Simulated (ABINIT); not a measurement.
Worked example: self-consistent single point of CdTe (R3m, 2 atoms in the cell) in ABINIT.

Level of theory: PBE, norm-conserving pseudopotentials (PseudoDojo nc-sr-05 PBE standard) (plane waves; ABINIT).

The change in words: lattice scaled by 0.98; pseudos: [Cd.GGA_PBE-JTH.xml, Te.GGA_PBE-JTH.xml] → [Cd.upf, Te.upf]; ecut: 544 eV → 1388 eV; pawecutdg: 1088 eV → default; nband: 14 → 24; potentials: JTH v2.0 PBE PAW → PseudoDojo nc-sr-05 PBE standard. Reference geometry:
```xyz
2
Lattice="0.0000 3.2497 3.2497 3.2497 0.0000 3.2497 3.2497 3.2497 0.0000" Properties=species:S:1:pos:R:3 pbc="T T T"
Cd     0.0289     0.0289     0.0289
Te     1.6249     1.6249     1.6249
```

Reference input (self-consistent single point, DFT, PBE, plane waves, PAW (JTH v2.0 PBE PAW)): pseudos = [Cd.GGA_PBE-JTH.xml, Te.GGA_PBE-JTH.xml]; ecut = 544 eV; pawecutdg = 1088 eV; occopt = 3; tsmear = 0.05 eV; ngkpt = 3 3 3; nshiftk = 1; shiftk = 0 0 0; potentials = JTH v2.0 PBE PAW; nband = 14; kptopt = 1; nstep = 50. This run's input differs from it in these lines:

```diff
@@ -1,9 +1,9 @@
-# CdTe, JTH v2.0 PBE PAW
+# CdTe, PseudoDojo nc-sr-05 PBE standard
 pp_dirpath "./"
-pseudos "Cd.GGA_PBE-JTH.xml, Te.GGA_PBE-JTH.xml"
+pseudos "Cd.upf, Te.upf"
 acell 3*1.0
 rprim
-         0.0000000000    6.1410807817    6.1410807817
-         6.1410807817    0.0000000000    6.1410807817
-         6.1410807817    6.1410807817    0.0000000000
+        -0.0000000000    6.0182599220    6.0182599220
+         6.0182599220   -0.0000000000    6.0182599220
+         6.0182599220    6.0182599220   -0.0000000000
 natom 2
@@ -15,7 +15,6 @@
          0.2500000000    0.2500000000    0.2500000000
-ecut 544 eV
-pawecutdg 1088 eV
+ecut 1388 eV
 occopt 3
 tsmear 0.05 eV
-nband 14
+nband 24
 kptopt 1
```

Its files differ too (potentials: JTH v2.0 PBE PAW → PseudoDojo nc-sr-05 PBE standard).

The program printed (abridged):

```
--- !BeginCycle
solver: {iscf: 7, nstep: 50, nline: 4, wfoptalg: 0, }
tolerances: {tolvrs: 1.00E-12, }
...

     iter   Etot(hartree)      deltaE(h)  residm     vres2
 ETOT  1  -277.53898638897    -2.775E+02 1.829E+00 6.067E+03
 ETOT  2  -279.33181591628    -1.793E+00 4.702E-02 9.616E+03
 ETOT  3  -280.04742589296    -7.156E-01 2.531E-02 1.244E+03
 ETOT  4  -280.11249535823    -6.507E-02 8.836E-03 3.602E+02
 ETOT  5  -280.13880419101    -2.631E-02 3.969E-03 5.163E+00
   [... 7 lines left out ...]
 ETOT 13  -280.13918640632    -7.446E-12 3.687E-05 1.560E-09
 ETOT 14  -280.13918640631     6.594E-12 9.103E-05 1.312E-10
 ETOT 15  -280.13918640632    -6.196E-12 3.277E-05 1.946E-11
 ETOT 16  -280.13918640632    -3.070E-12 3.357E-05 9.148E-13
 At SCF step   16       vres2   =  9.15E-13 < tolvrs=  1.00E-12 =>converged.

 Cartesian components of stress tensor (hartree/bohr^3)
  sigma(1 1)= -2.14215350E-04  sigma(3 2)= -2.12993260E-05
  sigma(2 2)= -2.14215350E-04  sigma(3 1)= -2.12993260E-05
  sigma(3 3)= -2.14215350E-04  sigma(2 1)= -2.12993260E-05

 ----iterations are completed or convergence reached----

 reduced coordinates (array xred) for    2 atoms
       0.004442000000      0.004442000000      0.004442000000
       0.250000000000      0.250000000000      0.250000000000
 cartesian forces (eV/Angstrom) at end:
    1     -0.17467707519284    -0.17467707519284    -0.17467707519284
    2      0.17467707519284     0.17467707519284     0.17467707519284
 frms,max,avg= 1.7467708E-01 1.7467708E-01   1.549E-07  1.549E-07  1.549E-07 e/A
   [... lines left out ...]
 Fermi (or HOMO) energy (hartree) =   0.19232   Average Vxc (hartree)=  -0.33837
   [... lines left out ...]
total_energy        : -2.80139186406319E+02
total_energy_eV     : -7.62297493553043E+03
band_energy         : -3.28662251603887E+01
...

-Cartesian components of stress tensor (GPa)         [Pressure=  6.3024E+00 GPa]
- sigma(1 1)= -6.30243211E+00  sigma(3 2)= -6.26647700E-01
- sigma(2 2)= -6.30243211E+00  sigma(3 1)= -6.26647700E-01
- sigma(3 3)= -6.30243211E+00  sigma(2 1)= -6.26647700E-01

 Calculation completed.
```

The run converged in 16 iterations. 

The starting cell has typed, rounded lattice constants, without a prior relaxation at this level. Its lattice was rescaled by up to half a per cent. One atom was moved a little off its site on purpose. For this run, on top of that: lattice scaled by 0.98.

Cost on one core of a shared machine: roughly 50 s.
